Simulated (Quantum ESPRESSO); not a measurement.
Quantum ESPRESSO run on SrF2 (Fm-3m, 3 atoms in the cell): self-consistent single point.

Computed with PBE, PSlibrary PAW (PBE) pseudopotentials (plane waves; Quantum ESPRESSO).

```
CELL_PARAMETERS angstrom
      0.00000     2.93205     2.93205
      2.93205     0.00000     2.93205
      2.93205     2.93205     0.00000
ATOMIC_POSITIONS crystal
  Sr 0.00000 0.00000 0.00000
  F  0.75000 0.75000 0.75000
  F  0.25000 0.25000 0.25000
```

Reference input (self-consistent single point, DFT, PBE, plane waves, PSlibrary PAW (PBE) pseudopotentials): ecutwfc = 55 Ry; ecutrho = 385 Ry; occupations = smearing; smearing = gaussian; degauss = 0.0036749 Ry; potentials = {Sr: Sr.pbe-spn-kjpaw_psl.1.0.0.UPF, F: F.pbe-n-kjpaw_psl.1.0.0.UPF}; K_POINTS = automatic 8 8 8 1 1 1; conv_thr = 1e-10 Ry; mixing_beta = 0.4. This run's input differs from it in these lines:

```diff
@@ -12,4 +12,4 @@
   ntyp = 2
-  ecutwfc = 55
-  ecutrho = 385
+  ecutwfc = 22
+  ecutrho = 154
   occupations = 'smearing'
```

The program printed (abridged):

```
     Self-consistent Calculation

     iteration #  1     ecut=    22.00 Ry     beta= 0.40

     Threshold (ethr) on eigenvalues was too large:
     Diagonalizing with lowered threshold

     total energy              =    -378.67528657 Ry
     estimated scf accuracy    <       0.17942172 Ry

     iteration #  2     ecut=    22.00 Ry     beta= 0.40

     total energy              =    -378.67418864 Ry
     estimated scf accuracy    <       0.04784943 Ry

     iteration #  3     ecut=    22.00 Ry     beta= 0.40

     total energy              =    -378.67468141 Ry
     estimated scf accuracy    <       0.00602766 Ry

   [... 4 blocks of this kind left out ...]

     iteration #  8     ecut=    22.00 Ry     beta= 0.40

     total energy              =    -378.67508103 Ry
     estimated scf accuracy    <          2.3E-09 Ry

     iteration #  9     ecut=    22.00 Ry     beta= 0.40
     End of self-consistent calculation

     the Fermi energy is     4.8436 ev

!    total energy              =    -378.67508109 Ry
     estimated scf accuracy    <          1.5E-11 Ry
     smearing contrib. (-TS)   =      -0.00000000 Ry
     internal energy E=F+TS    =    -378.67508109 Ry

     convergence has been achieved in   9 iterations

     Forces acting on atoms (cartesian axes, Ry/au):

     atom    1 type  1   force =     0.00000000    0.00000000    0.00000000
   [... zero for the other atoms too ...]

     Total force =     0.000000     Total SCF correction =     0.000000

          total   stress  (Ry/bohr**3)                   (kbar)     P=    -1280.80
  -0.00870669   0.00000000   0.00000000        -1280.80        0.00        0.00
   0.00000000  -0.00870669   0.00000000            0.00    -1280.80        0.00
   0.00000000   0.00000000  -0.00870669            0.00        0.00    -1280.80

   JOB DONE.
```

The run converged in 9 iterations. Against the reference run the free energy rises by 3.89 eV/atom, the pressure goes from -0.58 to -128.1 GPa and the gap on the mesh goes from 6.873 to 6.800 eV.

The starting cell comes from a database of computed structures (which also holds hypothetical and non-ambient phases and stackings), without a prior relaxation at this level. Its lattice was rescaled by a random factor within 2.5 % of one. At the lowered cutoff the pressure carries the error of an incomplete plane-wave basis. The shifted mesh does not hold Γ, so a gap read on it misses any band edge there.
